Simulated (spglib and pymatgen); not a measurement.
## TbMgAg in P-62m

Space group P-62m (No. 189); a = 7.692 Å, b = 7.692 Å, c = 4.114 Å, α = 90.00°, β = 90.00°, γ = 120.00°

```
atom  site  symmetry       x       y       z
----  ----  --------  ------  ------  ------
Tb      3f       m2m  0.0000  0.5857  0.0000
Mg      3g       m2m  0.7565  0.7565  0.5000
Ag      2d      -6..  0.3333  0.6667  0.5000
Ag      1a      -62m  0.0000  0.0000  0.0000
```

Task: What layers does a cut along (101) meet, and what is the surface unit cell?

Result: Surface mesh 7.692 Å × 8.723 Å, angle 116.2°, area 60.22 Å². The stacking repeats (up to a lateral shift) every 3.500 Å. Layers (atoms within 0.1 Å grouped), per mesh:

```csv
layer,height (Å),atoms,gap to next (Å)
1,0.00,Ag,0.31
2,0.31,Mg,0.55
3,0.87,Tb,0.30
4,1.17,Mg,0.30
5,1.47,Tb,0.55
6,2.02,Mg,0.31
7,2.33,Ag,0.58
8,2.92,Tb Ag,0.58
```

The structure is the DFT-relaxed one (GGA, GGA+U or r2SCAN) of Materials Project entry mp-1205829. (spglib and pymatgen; tolerance 0.01 Å.)
